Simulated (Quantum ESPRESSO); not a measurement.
# EuRh3C with and without spin polarisation

Aim: the moments that EuRh3C holds when they start parallel.

Program: Quantum ESPRESSO 7.5. Level of theory: PBE with U = 3.6 eV on Eu f (atomic projectors); plane waves with SSSP 1.3 efficiency PBE potentials, no spin-orbit coupling. Results are calculated unless marked as measured.

## 1. The structure

It takes space group Pm-3m (No. 221, cubic). Conventional cell: a = 4.223 Å, b = 4.223 Å, c = 4.223 Å, α = 90.00°, β = 90.00°, γ = 90.00°. Eu has 12 Rh at 2.99 Å nearest. Nearest to Rh lie 2 C at 2.11 Å and 8 Rh at 2.99 Å and 4 Eu at 2.99 Å. Nearest to C lie 6 Rh at 2.11 Å. Farther neighbours are not listed.

The cell comes from Materials Project 2023-11-01, a database of computed structures, and need not be the stable phase.

## 2. Start 1: ferro +

The signs are those of the starting moments on the seeded atoms, the atoms that are given a moment.

pw.in reads:

```
&CONTROL
  calculation = 'scf'
  prefix = 'pwscf'
  outdir = './tmp'
  pseudo_dir = './pseudo'
  disk_io = 'nowf'
  tprnfor = .true.
  tstress = .true.
/
&SYSTEM
  ibrav = 0
  celldm(1) = 8
  nat = 5
  ntyp = 3
  ecutwfc = 60
  ecutrho = 400
  nbnd = 50
  occupations = 'smearing'
  smearing = 'gaussian'
  degauss = 0.00999582
  nspin = 2
  starting_magnetization(1) = 0.4118
  starting_magnetization(2) = 0
  starting_magnetization(3) = 0
/
&ELECTRONS
  conv_thr = 1d-08
  electron_maxstep = 150
  mixing_beta = 0.3
  startingwfc = 'random'
/
ATOMIC_SPECIES
Eu    151.9640 Eu.paw.z_17.atompaw.wentzcovitch.v1.2.upf
Rh    102.9055 Rh_ONCV_PBE-1.0.oncvpsp.upf
C      12.0110 C.pbe-n-kjpaw_psl.1.0.0.UPF
CELL_PARAMETERS alat
   0.9975535871985    0.0000000000000    0.0000000000000
   0.0000000000000    0.9975535871985    0.0000000000000
   0.0000000000000    0.0000000000000    0.9975535871985
ATOMIC_POSITIONS crystal
Eu      0.0000000000    0.0000000000    0.0000000000
Rh      0.0000000000    0.5000000000    0.5000000000
Rh      0.5000000000    0.5000000000    0.0000000000
Rh      0.5000000000    0.0000000000    0.5000000000
C       0.5000000000    0.5000000000    0.5000000000
K_POINTS automatic
6 6 6 0 0 0
HUBBARD {atomic}
U Eu-4f 3.6000
```

Command:

```console
> OMP_NUM_THREADS=1 mpirun -n 4 pw.x -nk 4 -in pw.in > pw.out
```

Output:

```text
Program PWSCF v.7.5 starts

     file Eu.paw.z_17.atompaw.wentzcovitch.v1.2.upf: wavefunction(s)  6S 0P 5D 0D 4F 0F renormalized
     file C.pbe-n-kjpaw_psl.1.0.0.UPF: wavefunction(s)  2S 2P renormalized
     Message from routine setup:
     using ibrav=0 with symmetry is DISCOURAGED, use correct ibrav instead

     K-points division:     npool     =       4
     Subspace diagonalization in iterative solution of the eigenvalue problem:

     G-vector sticks info
     --------------------
     sticks:   dense  smooth     PW     G-vecs:    dense   smooth      PW
     Sum        2025    1209    357                68699    31919    5137

     Using Slab Decomposition

     bravais-lattice index     =            0
     lattice parameter (alat)  =       8.0000  a.u.
     unit-cell volume          =     508.2515 (a.u.)^3
     number of atoms/cell      =            5
     number of atomic types    =            3
     number of electrons       =        72.00
     number of Kohn-Sham states=           50
     kinetic-energy cutoff     =      60.0000  Ry
     charge density cutoff     =     400.0000  Ry
     scf convergence threshold =      1.0E-08
     mixing beta               =       0.3000
     number of iterations used =            8  plain     mixing
     Exchange-correlation= SLA  PW   PBX  PBC
                           (   1   4   3   4   0   0   0)
     Hubbard projectors: atomic
     Hubbard parameters of DFT+U (Dudarev formulation) in eV:
     U(Eu-4f) =  3.6000

     Internal variables: lda_plus_u =T, lda_plus_u_kind = 0

     Internal variables: orbital_resolved =F, hub_pot_fix =F, apply_U = F

     celldm(1)=   8.000000  celldm(2)=   0.000000  celldm(3)=   0.000000
     celldm(4)=   0.000000  celldm(5)=   0.000000  celldm(6)=   0.000000

     crystal axes: (cart. coord. in units of alat)
               a(1) = (   0.997554   0.000000   0.000000 )
               a(2) = (   0.000000   0.997554   0.000000 )
               a(3) = (   0.000000   0.000000   0.997554 )

     reciprocal axes: (cart. coord. in units 2 pi/alat)
               b(1) = (  1.002452  0.000000  0.000000 )
               b(2) = (  0.000000  1.002452  0.000000 )
               b(3) = (  0.000000  0.000000  1.002452 )

     PseudoPot. # 1 for Eu read from file:
     Eu.paw.z_17.atompaw.wentzcovitch.v1.2.upf
     Pseudo is Projector augmented-wave + core cor, Zval = 17.0
     Generated using ATOMPAW code
     Shape of augmentation charge: BESSEL
     Using radial grid of 1109 points,  8 beta functions with:
                l(1) =   0
                l(2) =   0
                l(3) =   1
                l(4) =   1
                l(5) =   2
                l(6) =   2
                l(7) =   3
                l(8) =   3
     Q(r) pseudized with 0 coefficients

     PseudoPot. # 2 for Rh read from file:
     Rh_ONCV_PBE-1.0.oncvpsp.upf
     Pseudo is Norm-conserving, Zval = 17.0
     Generated using ONCVPSP code by D. R. Hamann
     Using radial grid of 1442 points,  6 beta functions with:
                l(1) =   0
                l(2) =   0
                l(3) =   1
                l(4) =   1
                l(5) =   2
                l(6) =   2

     PseudoPot. # 3 for C  read from file:
     C.pbe-n-kjpaw_psl.1.0.0.UPF
     Pseudo is Projector augmented-wave + core cor, Zval =  4.0
     Generated using "atomic" code by A. Dal Corso  v.5.1
     Shape of augmentation charge: PSQ
     Using radial grid of 1073 points,  4 beta functions with:
                l(1) =   0
                l(2) =   0
                l(3) =   1
                l(4) =   1
     Q(r) pseudized with 0 coefficients

     atomic species   valence    mass     pseudopotential
     Eu               17.00   151.96400     Eu( 1.00)
     Rh               17.00   102.90550     Rh( 1.00)
     C                 4.00    12.01100     C ( 1.00)

     Starting magnetic structure
     atomic species   magnetization
     Eu              0.412
     Rh              0.000
     C               0.000

     48 Sym. Ops., with inversion, found

   Cartesian axes

     site n.     atom                  positions (alat units)
         1        Eu     tau(   1) = (   0.0000000   0.0000000   0.0000000  )
         2        Rh     tau(   2) = (   0.0000000   0.4987768   0.4987768  )
         3        Rh     tau(   3) = (   0.4987768   0.4987768   0.0000000  )
         4        Rh     tau(   4) = (   0.4987768   0.0000000   0.4987768  )
         5        C      tau(   5) = (   0.4987768   0.4987768   0.4987768  )

     number of k points=    20  Gaussian smearing, width (Ry)=  0.0100
                       cart. coord. in units 2pi/alat
        k(    1) = (   0.0000000   0.0000000   0.0000000), wk =   0.0046296
        k(    2) = (   0.0000000   0.0000000   0.1670754), wk =   0.0277778
        k(    3) = (   0.0000000   0.0000000   0.3341508), wk =   0.0277778
        k(    4) = (   0.0000000   0.0000000  -0.5012262), wk =   0.0138889
        k(    5) = (   0.0000000   0.1670754   0.1670754), wk =   0.0555556
        [... 15 further k-points ...]

     Dense  grid:    68699 G-vectors     FFT dimensions: (  54,  54,  54)

     Smooth grid:    31919 G-vectors     FFT dimensions: (  40,  40,  40)

     Check: negative core charge=   -0.000002
     Generating pointlists ...
     new r_m :   0.2910 (alat units)  2.3277 (a.u.) for type    1
     new r_m :   0.2057 (alat units)  1.6460 (a.u.) for type    2
     new r_m :   0.2057 (alat units)  1.6460 (a.u.) for type    3

     Initial potential from superposition of free atoms

     starting charge      71.9939, renormalised to      72.0000

     STARTING HUBBARD OCCUPATIONS:

     =================== HUBBARD OCCUPATIONS ===================
     ------------------------ ATOM    1 ------------------------
     Tr[ns(  1)] (up, down, total) =   6.00000  0.00000  6.00000
     Atomic magnetic moment for atom   1 =   6.00000
     [... lines left out ...]
     Number of occupied Hubbard levels =    6.0000

     Atomic wfc used for Hubbard projectors are NOT orthogonalized

     Starting wfcs are random
     Checking if some PAW data can be deallocated...

     Self-consistent Calculation

     iteration #  1     ecut=    60.00 Ry     beta= 0.30
     Davidson diagonalization with overlap
     ethr =  1.00E-02,  avg # of iterations = 11.2

     =================== HUBBARD OCCUPATIONS ===================
     ------------------------ ATOM    1 ------------------------
     Tr[ns(  1)] (up, down, total) =   6.99001  0.04961  7.03962
     Atomic magnetic moment for atom   1 =   6.94040
     [... lines left out ...]
     Number of occupied Hubbard levels =    7.0396

     Threshold (ethr) on eigenvalues was too large:
     Diagonalizing with lowered threshold

     Davidson diagonalization with overlap
     ethr =  7.07E-04,  avg # of iterations =  2.0

     total energy              =   -1311.63034972 Ry
     estimated scf accuracy    <       0.50231096 Ry

     total magnetization       =     7.16 Bohr mag/cell
     absolute magnetization    =     7.51 Bohr mag/cell

     iteration #  2     ecut=    60.00 Ry     beta= 0.30
     Davidson diagonalization with overlap
     ethr =  6.98E-04,  avg # of iterations =  2.6

     total energy              =   -1311.34369874 Ry
     estimated scf accuracy    <       3.01492375 Ry

     total magnetization       =     5.06 Bohr mag/cell
     absolute magnetization    =     5.33 Bohr mag/cell

     iteration #  3     ecut=    60.00 Ry     beta= 0.30
     Davidson diagonalization with overlap
     ethr =  6.98E-04,  avg # of iterations =  1.9

     total energy              =   -1311.80142316 Ry
     estimated scf accuracy    <       0.29473458 Ry

     total magnetization       =     7.07 Bohr mag/cell
     absolute magnetization    =     7.51 Bohr mag/cell

     [... further iterations left out ...]

     iteration # 15     ecut=    60.00 Ry     beta= 0.30
     Davidson diagonalization with overlap
     ethr =  4.81E-08,  avg # of iterations =  1.0

     total energy              =   -1311.80595823 Ry
     estimated scf accuracy    <       0.00000659 Ry

     total magnetization       =     6.41 Bohr mag/cell
     absolute magnetization    =     7.27 Bohr mag/cell

     iteration # 16     ecut=    60.00 Ry     beta= 0.30
     Davidson diagonalization with overlap
     ethr =  9.15E-09,  avg # of iterations =  1.0

     total energy              =   -1311.80595884 Ry
     estimated scf accuracy    <       0.00000035 Ry

     total magnetization       =     6.41 Bohr mag/cell
     absolute magnetization    =     7.27 Bohr mag/cell

     iteration # 17     ecut=    60.00 Ry     beta= 0.30
     Davidson diagonalization with overlap
     ethr =  4.85E-10,  avg # of iterations =  2.0

     total energy              =   -1311.80595887 Ry
     estimated scf accuracy    <       0.00000004 Ry

     total magnetization       =     6.41 Bohr mag/cell
     absolute magnetization    =     7.28 Bohr mag/cell

     iteration # 18     ecut=    60.00 Ry     beta= 0.30
     Davidson diagonalization with overlap
     ethr =  4.89E-11,  avg # of iterations =  2.6

     Magnetic moment per site  (integrated on atomic sphere of radius R)
     atom   1 (R=0.291)  charge= 14.8099  magn=  6.6129
     atom   2 (R=0.206)  charge= 13.2071  magn= -0.1281
     atom   3 (R=0.206)  charge= 13.2071  magn= -0.1281
     atom   4 (R=0.206)  charge= 13.2071  magn= -0.1281
     atom   5 (R=0.206)  charge=  3.2686  magn=  0.0178

     End of self-consistent calculation

     =================== HUBBARD OCCUPATIONS ===================
     ------------------------ ATOM    1 ------------------------
     Tr[ns(  1)] (up, down, total) =   6.65802  0.03639  6.69440
     Atomic magnetic moment for atom   1 =   6.62163
     [... lines left out ...]
     Number of occupied Hubbard levels =    6.6944

     [... lines left out ...]
     the Fermi energy is    18.5963 ev

!    total energy              =   -1311.80595888 Ry
     estimated scf accuracy    <          8.1E-09 Ry
     smearing contrib. (-TS)   =      -0.00401564 Ry
     internal energy E=F+TS    =   -1311.80194324 Ry

     The total energy is F=E-TS. E is the sum of the following terms:
     one-electron contribution =    -235.55074618 Ry
     hartree contribution      =     167.20567848 Ry
     xc contribution           =     -91.95211355 Ry
     ewald contribution        =    -688.39672627 Ry
     Hubbard energy            =       0.04550646 Ry
     one-center paw contrib.   =    -463.15354217 Ry

     total magnetization       =     6.41 Bohr mag/cell
     absolute magnetization    =     7.28 Bohr mag/cell

     convergence has been achieved in  18 iterations

     Forces acting on atoms (cartesian axes, Ry/au):

     atom    1 type  1   force =     0.00000000    0.00000000    0.00000000
     atom    2 type  2   force =     0.00000000    0.00000000    0.00000000
     atom    3 type  2   force =     0.00000000    0.00000000    0.00000000
     atom    4 type  2   force =     0.00000000    0.00000000    0.00000000
     atom    5 type  3   force =     0.00000000    0.00000000    0.00000000

     Total force =     0.000000     Total SCF correction =     0.000000

     Computing stress (Cartesian axis) and pressure

          total   stress  (Ry/bohr**3)                   (kbar)     P=      -10.04
  -0.00006824   0.00000000   0.00000000          -10.04        0.00        0.00
   0.00000000  -0.00006824   0.00000000            0.00      -10.04        0.00
   0.00000000   0.00000000  -0.00006824            0.00        0.00      -10.04

=------------------------------------------------------------------------------=
   JOB DONE.
=------------------------------------------------------------------------------=
```

Run time: 78 s. Hardware: 4 MPI ranks of Intel Xeon Platinum 8488C (Sapphire Rapids), shared host; peak memory 1.2 GiB.

Spin moment in the atom's sphere by atom:

```csv
atom,spin moment in the atom's sphere (μB)
Eu1,6.61
Rh2,-0.13
Rh3,-0.13
Rh4,-0.13
C5,0.02
```

Read from the output:

```yaml
smearing_term_ts: 0.05464 eV
pressure: -1.004 GPa
magnetization: 6.408 μB
absolute_magnetization: 7.276 μB
final_state: ferromagnetic
```

[end of part 1 of 2]

[Logs and program files are shortened in this print: banners, set-up blocks, solver, clock and traceback lines can be left out without a mark of their own.]

[Logs are printed without paths, hosts, clocks, repeated set-up lines and the standing remarks that a program may print on its own settings, such as how far it seeks lower states.]

[Hosts, paths, dates, database ids (printed as entryN), source tags and the programs' standing remarks are cut or masked in the printed files.]

[Where a cell is said to come from a database of computed structures, the database is the Materials Project.]
